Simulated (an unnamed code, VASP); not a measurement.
# Cross-check of SnTe2 between VASP and the unnamed code

One calculation is typed for both programs; each brings its own data sets. How far apart do they land? Of the first pair: The structure shown is the start of the unnamed-code relaxation below; VASP solves that cell, so the two are compared at the walk's first step.

Method: plane waves, with VASP 6.6.1 beside it; PBE, in the unnamed code.

## 1. The starting structure

The cell holds 3 atoms: 1 Sn and 2 Te. Its edges and angles: a = 3.801 Å, b = 3.801 Å, c = 32.409 Å, α = 90.0°, β = 90.0°, γ = 120.0°. Vacuum lies along c. The height across the vacuum is the one that the program set for its solve, not the one typed.

## 2. The unnamed code: relaxation, PBE

The unnamed code runs on its default PAW (the set named soft_2) files.

The two programs are compared at the cell with which this relaxation starts, whose forces are those of its first step.

input.yaml

```yaml
crystal:
  lattice:
    - [3.801225515, 0.0, 0.0]
    - [-1.9006127575, 3.2919578615, 0.0]
    - [0.0, 0.0, 31.0]
  atoms:
    - { symbol: Sn, position: [0.3333333333, 0.6666666667, 0.3225806452] }
    - { symbol: Te, position: [0.6666666667, 0.3333333333, 0.3920070376] }
    - { symbol: Te, position: [0.6666666667, 0.3333333333, 0.2531542527] }
  periodic: [true, true, false]
kpoints:
  mp_grid: { grid: [12, 12, 1] }
hamiltonian:
  xc: pbe
scf:
  occupations: { method: methfessel_paxton, width: 0.15 }
output:
  forces: true
  stress: true
  eigenvalues: true
  write_density: true
  write_potential: true
  elf: true
  volumetric_format: npy
relax:
  adjacent_minimum: "off"
  f_tol: 0.001
  max_steps: 60
  cell: { stress_2d_tol: 0.002 }
```

The run is started by

```console
$ dft run input.yaml --threads 8 --pin off --max-ram 14336MiB --backend cpu --events-out ev --progress --plain --runs-dir out
```

Numbers of over 12 decimals in the logs are rounded to 6 here.

Output:

```text
Warning: crystal.periodic: the lattice vector that does not repeat stood 0.000° off the slab's normal, 31.000 Å along it as the deck builds it. The run solves the slab on a vector along the normal, 32.409 Å long, with every atom where it was (on the deck's vector they left 26.70 Å outside them, and the widest stretch free of ions among them is 2.15 Å). A fractional position that the run reports is one of the run's ce [...]
crystal.periodic: the lattice vector that does not repeat stood 0.000° off the slab's normal, 31.000 Å along it as the deck builds it. The run solves the slab on a vector along the normal, 32.409 Å long, with every atom where it was (on the deck's vector they left 26.70 Å outside them, and the widest stretch free of ions among them is 2.15 Å). A fractional position that the run reports is one of the run's cell, which [...]
Engine: dft, aarch64-unknown-linux-gnu
Pseudopotentials: kind: paw
Pseudopotential: Sn, paw, valence charge 14, recommended cutoff 420 eV (normal), Sn.paw
Pseudopotential: Te, paw, valence charge 16, recommended cutoff 420 eV (normal), Te.paw
Functional definition: PBE
  parameter kappa = 0.804
  parameter beta = 0.066725
  exchange = pbe_x(kappa = kappa, mu = beta*pi^2/3)
  correlation = pbe_c(beta = beta)
Crystal: 3 atoms, lattice volume = 405.548 Å³
Basis set: ecut = 420 eV, 7933 PW (Γ), exchange–correlation on 54×54×450 points (8 copies of the dense FFT grid, shifted against one another)
Bands: 28, of which v1, the nominal top of the filled ones, is band 23 counted from 1 (22 counted from 0)
Symmetry: 12 space group operations
Space group: P-6m2 (ITA 187), of the structure as read, at distance tolerance 7.4e-5 Å
k-points: 19 of 144 (time reversal used)
Non-local potential: Sn, projectors of the file, l = 0: 2, l = 1: 2, l = 2: 2, l = 3: 2
Non-local potential: Te, projectors of the file, l = 0: 2, l = 1: 2, l = 2: 2, l = 3: 2
PAW form: soft (Blöchl's): semilocal exchange-correlation on the pseudo side does not see the compensation charge
PAW one-centre angular grid: Sn, 590 points (default); XC on 64 Gauss nodes
PAW one-centre angular grid: Te, 590 points (default); XC on 64 Gauss nodes
Initial density: superposition of atomic densities (neutral atoms: chi_scale 0, normalization atom), corrected by the library's trained network
Initial wavefunctions: pseudopotential atomic-orbital guess
Functional: x = pbe(κ = 0.804, μ = 0.219515), c = pbe(β = 0.066725)
SCF iter   1: F=—  HF=-19983.801243 eV  |F-HF|=—  |Δ(HF+E_count)|=         —  Δρ=1.22e-3  dr2=2.26e-2  ethr=1.77e-3  ⟨swp⟩=14.3  Hψ=3621  notcnv=0
preconditioner: auto → LDOS  [metal: Δε(μ)=0.072 eV  Ē_g=7.985 eV  σ=0.150 eV  W_gap=0.36  n_scr=18 (ndim 8)  ℏωp=7.4 eV  f_vac=0.738  D(μ)=2.00/eV (n_scr^D=8)  β→1.0]
[...]
SCF iter   3: F=—  HF=-19983.798908 eV  |F-HF|=—  |Δ(HF+E_count)|=   1.70e-8  S|Δr|=    0.00e0  Δρ=5.84e-7  dr2=4.02e-9  ethr=2.09e-10  ⟨swp⟩=2.7  Hψ=929  notcnv=0
SCF iter   4: F=-19983.798908 eV  HF=-19983.798908 eV  |F-HF|=5.38e-10  |Δ(HF+E_count)|=   1.35e-9  S|Δr|=    0.00e0  Δρ=6.65e-8  dr2=2.42e-11  ethr=1.00e-12  ⟨swp⟩=10.5  Hψ=4316  notcnv=0
SCF 5 converged in 4 iterations: F = -19983.798908 eV  dr2 = 2.42e-11
relax step   5: F+E_penalty+E_count = -19983.79890762 eV  Δ(F+E_penalty+E_count) = -3.695e-6 eV  max|allowed force component| = 2.442e-5 eV/Å  Δτ_max = 0.0001 Å  P = +0.000 N/m  Ω = 405.094 Å³  energy of the carried Pulay correction = +1.984e-5 eV  fix = [c, alpha, beta]  reactions: c +0.000 N/m  (4 SCF iters, dr2 threshold 4.28e-11 eV, accepted)
Initial wavefunctions: pseudopotential atomic-orbital guess (no wavefunctions were taken with the density)
iter 1 solved again at ethr=2.12e-6 eV; its pass at ethr=3.10e-3 eV (dr2=9.73e-4 eV) is discarded
SCF iter   1: F=—  HF=-19983.798886 eV  |F-HF|=—  |Δ(HF+E_count)|=         —  Δρ=9.50e-7  dr2=3.85e-9  ethr=2.12e-6  ⟨swp⟩=5.4  Hψ=5424  notcnv=0
eigensolver tolerance schedule: the retry pair's looser diagonalisation over-reported the residual by 252817.86 of it (diagonalisation noise at an unbounded share of the residual, at the tolerance the schedule requests for it); recorded, not acted on — ethr = c·dr2/N_el stays at c = 1.0e-1
SCF iter   2: F=—  HF=-19983.798892 eV  |F-HF|=—  |Δ(HF+E_count)|=   5.14e-6  S|Δr|=    0.00e0  Δρ=1.18e-6  dr2=1.26e-8  ethr=8.37e-12  ⟨swp⟩=6.9  Hψ=2152  notcnv=0
SCF iter   3: F=—  HF=-19983.798892 eV  |F-HF|=—  |Δ(HF+E_count)|=   1.62e-9  S|Δr|=    0.00e0  Δρ=4.48e-7  dr2=8.92e-10  ethr=8.37e-12  ⟨swp⟩=2.4  Hψ=980  notcnv=0
SCF iter   4: F=—  HF=-19983.798892 eV  |F-HF|=—  |Δ(HF+E_count)|=  1.09e-11  S|Δr|=    0.00e0  Δρ=2.70e-7  dr2=5.50e-10  ethr=1.94e-12  ⟨swp⟩=3.3  Hψ=1179  notcnv=0
SCF iter   5: F=—  HF=-19983.798892 eV  |F-HF|=—  |Δ(HF+E_count)|=  6.55e-11  S|Δr|=    0.00e0  Δρ=3.69e-8  dr2=1.57e-11  ethr=1.20e-12  ⟨swp⟩=2.6  Hψ=1020  notcnv=0
SCF iter   6: F=—  HF=-19983.798892 eV  |F-HF|=—  |Δ(HF+E_count)|=  1.09e-11  S|Δr|=    0.00e0  Δρ=1.14e-8  dr2=5.49e-13  ethr=3.42e-14 (applied; sched 1.00e-12)  ⟨swp⟩=4.1  Hψ=1222  notcnv=0
SCF iter   7: F=-19983.798892 eV  HF=-19983.798892 eV  |F-HF|=6.55e-11  |Δ(HF+E_count)|=  4.73e-11  S|Δr|=    0.00e0  Δρ=2.48e-9  dr2=3.22e-14  ethr=1.00e-12  ⟨swp⟩=10.6  Hψ=2853  notcnv=0
SCF 6 converged in 7 iterations: F = -19983.798892 eV  dr2 = 3.22e-14
relax step   6: F+E_penalty+E_count = -19983.79889160 eV  Δ(F+E_penalty+E_count) = +1.602e-5 eV  max|allowed force component| = 2.979e-5 eV/Å  Δτ_max = 0.0000 Å  P = +0.000 N/m  Ω = 405.094 Å³  fix = [c, alpha, beta]  reactions: c +0.000 N/m  stress off target by 1.61e-6 N/m on what of the cell is left free  SCF on the basis re-selected at this cell (its energy is not comparable with the rows above)  (7 SCF iters)
basis re-selected at this cell: Δ(F+E_penalty+E_count) = +1.602e-5 eV, ΔP = -0.000 N/m vs the last step (what re-selecting the basis moved, of the pressure what is left beyond the Pulay correction that the steps carried, after the strain that the cell walked since its last selection, with what the two solves' SCF thresholds leave and, on support functions, any second-order correction that the steps lacked; it is no m [...]
WARN: The output density's exchange-correlation potential varies sharply where the density is thin. Do not read a vacuum level from v_tot or v_xc, or from such a field of the output density. On a cell that repeats whose density bears no net charge and no dipole along the vacuum's axis use v_es (v_loc + v_h of the components); under efield.dipole_correction with no amplitude use v_es + v_field, which holds any externa [...]
SCF converged after 7 iterations
Stability not checked: this state was not tested for a lower state beside it, because cold or Methfessel-Paxton smearing, or corrected tetrahedra, fill the levels in a way that the test cannot read (fill_not_monotonic; see scf.lower_state_search)
Free energy (F): -19983.798892 eV
Harris-Foulkes:  -19983.798892 eV  (|F-HF|=6.55e-11)
Internal energy: -19983.798014 eV  (E = F + TS)
E sigma→0 (E₀):  -19983.798672 eV
Entropy (-TS):   -0.000878 eV (-0.293 meV/atom)
Fermi energy:    -5.034910 eV
--- Per-component energies (eV) ---
  E_band       = -1249.700524
  E_kinetic    = 545.259678
  E_local      = -94536.525123  (includes V_loc(G=0)·N_el)
  E_nonlocal   = -653.189459
  E_hartree    = 47405.241413
  E_xc         = -630.024953
  E_vxc        = -302.581759  (∫ρ·V_xc dr)
  E_paw        = -13459.716016  (= ΣΔE_a)
  E_vpaw       = -1113.146325  (= ΣTr[D̂ρ^β])
  E_aug_tail   = -0.000361  (compensation charges beyond the density's cutoff)
  E_ewald      = 41345.156808
  E_smearing   = -0.000878  (= −TS)
  E_closure    = -0.000000  (closes the sum)
  Σ components = -19983.798892   (vs F -19983.798892, Δ=0.00e0)
--- Forces (eV/Å), atoms counted from 1 ---
  atom   1  Sn     0.00000000    -0.00000000     0.00000000
  atom   2  Te     0.00000000     0.00000000     0.00002979
  atom   3  Te     0.00000000     0.00000000    -0.00002979
  max |Σ_I F_I| component: 6.88e-17 eV/Å
--- 2D stress c σ (N/m, compression-positive) ---
        0.000002       0.000000       0.000000
        0.000000       0.000002       0.000000
        0.000000       0.000000       0.000000
  P = ½ c Tr σ = 0.0000 N/m
--- Band table (eV; the first three rows and the last of 19) ---
  k-point 0: bands = [... 19 lower, -4.4505, -4.3550, -4.3550, -3.8854, -3.8854, -1.0713 (-1.0715°), -0.8352, -0.8352, ... 1 higher]
  k-point 1: bands = [... 19 lower, -5.3011, -4.5342, -4.4733, -3.9994, -3.9902, -1.3087 (-1.3087°), -0.8258 (-0.8262°), -0.7463, ... 1 higher]
  k-point 2: bands = [... 19 lower, -6.5069, -5.6162, -4.9467, -4.2529, -3.9691, -2.1054, -0.6517 (-0.6517°), -0.5027, ... 1 higher]
  k-point 18: bands = [... 19 lower, -8.5759, -7.9767, -7.5444, -5.6587, -5.5846, -4.0779, -1.2566, -0.7898, ... 1 higher]
  ° read free of the cell's end (the report's vacuum.weakly_bound_levels)
--- Relaxed structure (5 steps of the walk, 5 accepted, 1 SCFs on fresh bases) ---
  F+E_penalty+E_count = -19983.79889160 eV   max|allowed force component| = 2.979e-5 eV/Å   (the final SCF, on the basis selected at the relaxed cell)
  cell:  # Å, volume = 405.0936 Å³
    - [3.799097, 0, 0.0]
    - [-1.899549, 3.290115, 0.0]
    - [0.0, 0.0, 32.4088726638]
  atoms:
    - { symbol: Sn, position: [0.333333, 0.666667, 0.308557] }
    - { symbol: Te, position: [0.666667, 0.333333, 0.375040] }
    - { symbol: Te, position: [0.666667, 0.333333, 0.242075] }
```

The job ended after 20 s (8 threads of Arm Neoverse V2, shared host; peak memory 1 GiB).

The column dr2 measures how far the density is from self-consistency, as an energy; F and HF (Harris–Foulkes) agree once it is small.

## 3. VASP: single point, PBE, start cell, pair 1

The same cell, functional, mesh and smearing now go to VASP, with its own data sets.

Lines of VASP's logs that name or quote its potential files are left out.

INCAR

```
SYSTEM = SnTe2
PREC = Accurate
ENCUT = 400
EDIFF = 1E-06
NELM = 120
ISMEAR = 1
SIGMA = 0.15
LREAL = .FALSE.
ALGO = Normal
GGA = PE
NBANDS = 19
LORBIT = 11
LWAVE = .FALSE.
LCHARG = .FALSE.
ISIF = 2
LDIPOL = .TRUE.
IDIPOL = 3
DIPOL = 0.5 0.5 0.309
LVHAR = .TRUE.
LASPH = .TRUE.
GGA_COMPAT = .FALSE.
NELMDL = -8
KPAR = 2
```

POSCAR

```
SnTe2
1.0
    3.8012260000      0.0000000000      0.0000000000
   -1.9006130000      3.2919580000      0.0000000000
    0.0000000000      0.0000000000     32.4088730000
Sn Te
1 2
Direct
    0.3333333840      0.6666667679      0.3085574744
    0.6666666160      0.3333332321      0.3749657694
    0.6666666160      0.3333332321      0.2421491793
```

KPOINTS

```
Automatic mesh
0
Gamma
12 12 1
0 0 0
```

The projector-augmented-wave data sets are Sn_d and Te (PBE family, release 64).

The run is started by

```console
$ mpirun -np 2 vasp_std
```

Output:

```text
[banner, memory and clock lines left out]
running    2 mpi-ranks, on    1 nodes
 distrk:  each k-point on    1 cores,    2 groups
 distr:  one band on    1 cores,    1 groups

 POSCAR found type information on POSCAR SnTe
 POSCAR found :  2 types and       3 ions
 LDA part: xc-table for (Slater+PW92), standard interpolation
 POSCAR, INCAR and KPOINTS ok, starting setup
 FFT: planning ... GRIDC
 FFT: planning ... GRID_SOFT
 FFT: planning ... GRID
 WAVECAR not read
 entering main loop
       N       E                     dE             d eps       ncg     rms          rms(c)
DAV:   1     0.146237657425E+03    0.14624E+03   -0.90828E+03   874   0.822E+02
DAV:   2     0.370204725669E+01   -0.14254E+03   -0.13948E+03  1000   0.202E+02
DAV:   3    -0.938966148733E+01   -0.13092E+02   -0.12978E+02   906   0.710E+01
DAV:   4    -0.983821030214E+01   -0.44855E+00   -0.44810E+00  1066   0.153E+01
DAV:   5    -0.984696001717E+01   -0.87497E-02   -0.87495E-02  1078   0.202E+00
DAV:   6    -0.984719599475E+01   -0.23598E-03   -0.23598E-03  1074   0.235E-01
DAV:   7    -0.984720573516E+01   -0.97404E-05   -0.97405E-05  1091   0.482E-02
DAV:   8    -0.984720614987E+01   -0.41471E-06   -0.41444E-06   946   0.725E-03    0.637E+00
DAV:   9    -0.981096863836E+01    0.36238E-01   -0.51557E-02   937   0.230E+00    0.380E+00
DAV:  10    -0.979899470324E+01    0.11974E-01   -0.54532E-02   907   0.174E+00    0.234E-01
DAV:  11    -0.979883043712E+01    0.16427E-03   -0.61430E-03   811   0.645E-01    0.224E-01
DAV:  12    -0.979869795511E+01    0.13248E-03   -0.31143E-04  1077   0.133E-01    0.104E-01
DAV:  13    -0.979856485642E+01    0.13310E-03   -0.13595E-04   912   0.918E-02    0.470E-02
DAV:  14    -0.979852770823E+01    0.37148E-04   -0.67846E-05   868   0.353E-02    0.111E-02
DAV:  15    -0.979857211591E+01   -0.44408E-04   -0.58802E-05   810   0.293E-02    0.175E-02
DAV:  16    -0.979863520153E+01   -0.63086E-04   -0.47099E-06   671   0.789E-03    0.429E-03
DAV:  17    -0.979874368143E+01   -0.10848E-03   -0.82223E-06   665   0.857E-03    0.584E-03
DAV:  18    -0.979877563972E+01   -0.31958E-04   -0.10737E-06   769   0.434E-03    0.324E-03
DAV:  19    -0.979881145396E+01   -0.35814E-04   -0.11659E-06   686   0.291E-03    0.296E-03
DAV:  20    -0.979881771567E+01   -0.62617E-05   -0.77598E-08   752   0.143E-03    0.155E-03
DAV:  21    -0.979882109366E+01   -0.33780E-05   -0.45432E-08   632   0.786E-04    0.830E-04
DAV:  22    -0.979882406164E+01   -0.29680E-05   -0.69742E-08   665   0.809E-04    0.682E-04
DAV:  23    -0.979882477075E+01   -0.70912E-06   -0.69770E-09   655   0.312E-04
   1 F= -.97988248E+01 E0= -.97984033E+01  d E =-.126455E-02
```

From OUTCAR (step 3):

```text
ion  position               nearest neighbor table
   1  0.333  0.667  0.309-   2 3.07   3 3.07   2 3.07   2 3.07   3 3.07   3 3.07
   2  0.667  0.333  0.375-   1 3.07   1 3.07   1 3.07
   3  0.667  0.333  0.242-   1 3.07   1 3.07   1 3.07

  LATTYP: Found a hexagonal cell.
 ALAT       =     3.8012260000
 C/A-ratio  =     8.5259000649

 Subroutine GETGRP returns: Found 12 space group operations
 (whereof  6 operations were pure point group operations)

The static configuration has the point symmetry C_3v.
 The point group associated with its full space group is D_3h.

 Found     19 irreducible k-points:

   k-points           NKPTS =     19   k-points in BZ     NKDIM =     19   number of bands    NBANDS=     19

   dimension x,y,z NGX =    28 NGY =   28 NGZ =  216
   dimension x,y,z NGXF=    56 NGYF=   56 NGZF=  432

   ENCUT  =  400.0 eV  29.40 Ry    5.42 a.u.   6.20  6.20 52.85*2*pi/ulx,y,z

   NELECT =      26.0000    total number of electrons

 k-points in reciprocal lattice and weights: Automatic mesh
   0.00000000  0.00000000  0.00000000       0.007
   0.08333333  0.00000000  0.00000000       0.042
   0.16666667  0.00000000  0.00000000       0.042
   0.25000000  0.00000000  0.00000000       0.042
   0.33333333  0.00000000  0.00000000       0.042
   0.41666667  0.00000000  0.00000000       0.042
   0.50000000  0.00000000  0.00000000       0.021
   0.08333333  0.08333333  0.00000000       0.042
   0.16666667  0.08333333  0.00000000       0.083
[...]
0.33333333  0.25000000  0.00000000       0.083
   0.33333333  0.33333333  0.00000000       0.014

 dipolmoment           0.000000      0.000000      0.000002 electrons x Angstroem

 average (electrostatic) potential at core
       1-109.3436       2 -96.6984       3 -96.6984

 E-fermi :  -2.4594

 k-point     1 :       0.0000    0.0000    0.0000
  band No.  band energies     occupation
    ...
      5     -23.6865      2.00000
      6     -14.6396      2.00000
      7     -13.8360      2.00000
      8      -9.3818      2.00000
      9      -5.1968      2.00000
     10      -1.8660     -0.00000
     11      -1.7848     -0.00000
     12      -1.7848     -0.00000
     13      -1.3109     -0.00000
     14      -1.3109     -0.00000
    ...

 k-point     2 :       0.0833    0.0000    0.0000
  band No.  band energies     occupation
    ...
      6     -14.5619      2.00000
      7     -13.7681      2.00000
      8      -9.3275      2.00000
      9      -5.1279      2.00000
     10      -2.7296      2.02875
     11      -1.9639     -0.00003
     12      -1.8986     -0.00000
     13      -1.4153     -0.00000
     14      -1.4136     -0.00000
     15       1.2627      0.00000
    ...

 k-point     3 :       0.1667    0.0000    0.0000
  band No.  band energies     occupation
    ...
      7     -13.5718      2.00000
      8      -9.1820      2.00000
      9      -4.9477      2.00000
     10      -3.9356      2.00000
     11      -3.0401      2.00000
     12      -2.3762      0.20317
     13      -1.6773     -0.00000
     14      -1.3808     -0.00000
     15       0.4731     -0.00000
     16       1.9207      0.00000
    ...

  Total       -0.0381188     -0.0381188      0.0550772      0.0000000      0.0000000     -0.0000000
  in kB       -0.1505940     -0.1505940      0.2175908      0.0000000      0.0000000     -0.0000000
  external PRESSURE =      -0.0278657 kB  Pullay stress =       0.0000000 kB

  energy-cutoff  :      400.00
  volume of cell :      405.55
      direct lattice vectors                 reciprocal lattice vectors
     3.801226000  0.000000000  0.000000000     0.263073019  0.151885291  0.000000000
    -1.900613000  3.291958000  0.000000000     0.000000000  0.303770583  0.000000000
     0.000000000  0.000000000 32.408873000     0.000000000  0.000000000  0.030855747

 POSITION                                       TOTAL-FORCE (eV/Angst)
 -----------------------------------------------------------------------------------
      0.00000      2.19464     10.00000        -0.000000     -0.000000     -0.000000
      1.90061      1.09732     12.15222         0.000000      0.000000      0.017834
      1.90061      1.09732      7.84778         0.000000      0.000000     -0.017834
 -----------------------------------------------------------------------------------
    total drift:                                0.000000      0.000030     -0.000162

  FREE ENERGIE OF THE ION-ELECTRON SYSTEM (eV)
  ---------------------------------------------------
  free  energy   TOTEN  =        -9.7988247708 eV

  energy  without entropy=       -9.7975602181  energy(sigma->0) =       -9.79840325

 vacuum level on the upper side and lower side of the slab         2.589         2.589

 total charge
# of ion       s       p       d       tot
------------------------------------------
    1        1.281   0.848  10.006  12.135
    2        1.413   1.851   0.026   3.290
    3        1.413   1.851   0.026   3.290
--------------------------------------------------
tot          4.107   4.549  10.059  18.715

[... 3 further parts left out ...]
```

The run ends at a pressure of 0.00 GPa, with forces up to 0.018 eV/Å.

## 4. Side by side

Known differences besides the potentials themselves: the unnamed code cuts the interaction across the vacuum, VASP repeats the sheet with a dipole correction (LDIPOL); the data sets hold 46 valence electrons in the unnamed code (on its default PAW (the set named soft_2) files) and 26 in VASP; the cutoff is 420 eV in the unnamed code and 400 eV in VASP. Total energies have different zeros and are not compared.

The largest component of a force difference here is 7 meV/Å. Where the cell holds vacuum, a pressure given here is an average over it and none of the material.

## 5. The unnamed code: relaxation, PBE

This run makes the geometry at which the two programs are then compared.

The structure compared here is the end of the unnamed-code relaxation.

This is the run of step 2 again, met here at its other cell.

(Part 1 of 2 ends here.)

[Lines on the potential files, build, host, timing and source positions are cut from VASP's logs without a mark.]

[Logs are printed without paths, hosts, clocks, repeated set-up lines and the standing remarks that a program may print on its own settings, such as how far it seeks lower states.]

[Hosts, paths, dates, database ids (printed as entryN), source tags and the programs' standing remarks are cut or masked in the printed files.]

[VASP runs that did not converge can be left out without a line of their own.]
